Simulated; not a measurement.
The gradient vanishes at this geometry of C2H8Si2 (charge +1), reached from a start meant as [1,3-disilacyclobutane]+ (point group C2v).

```xyz
12

C      0.2790     0.4069     1.3613
Si     1.2091    -0.2786    -0.2923
C     -0.2863    -0.4182    -1.3952
Si    -1.2549     0.2123     0.0668
H      0.5238     1.4269     1.6527
H      0.2687    -0.2725     2.2120
H      2.1283     0.8411    -0.5889
H      1.7684    -1.5551     0.2020
H     -0.2795     0.2492    -2.2566
H     -0.5330    -1.4356    -1.6979
H     -1.7299     1.6091    -0.0283
H     -2.0938    -0.7856     0.7643
```
Charge +1, spin multiplicity 2.

Minimum or saddle, according to PBE0/def2-TZVP, unrestricted as run?

Minimum. Harmonic wavenumbers (cm⁻¹): 81, 232, 378, 393, 457, 468 (the lowest ones). No other multiplicity that converged ends lower. At this point <S²> = 0.76.
